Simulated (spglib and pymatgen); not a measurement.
Simulated powder pattern, Cu Kα, λ = 1.54184 Å (kinematic, ideal powder, no thermal factors, no anomalous dispersion; the 14 strongest lines at most, above 1 %, up to 2θ = 90°):

| 2θ (°) | I/Imax (%) |
|---|---|
| 15.70 | 17 |
| 30.25 | 31 |
| 30.37 | 86 |
| 31.71 | 78 |
| 36.85 | 54 |
| 40.19 | 100 |
| 40.28 | 72 |
| 41.20 | 73 |
| 41.34 | 17 |
| 41.39 | 42 |
| 52.95 | 35 |
| 56.61 | 19 |
| 62.34 | 37 |
| 72.37 | 33 |

Problem. To which candidate does the pattern belong?
(A) CeAgSn, P6₃mc (No. 186), a = b = 4.7988 Å, c = 7.7704 Å, α = β = 90.00°, γ = 120.00°
(B) CeSnRu, C2/m (No. 12), a = 11.7945 Å, b = 4.8367 Å, c = 9.9887 Å, α = γ = 90.00°, β = 105.33°
(C) Ce(Sn3Ru2)2, I-42m (No. 121), a = b = 6.8984 Å, c = 9.8103 Å, α = β = γ = 90.00°

Solution. C, Ce(Sn3Ru2)2, I-42m (No. 121), a = b = 6.8984 Å, c = 9.8103 Å, α = β = γ = 90.00°

Other candidates: CeAgSn, DFT-relaxed, Materials Project mp-31420; CeSnRu, DFT-relaxed, Materials Project mp-610687.

The structure is the DFT-relaxed one (GGA, GGA+U or r2SCAN) of Materials Project entry mp-20752. Analysis: spglib and pymatgen, 0.01 Å.
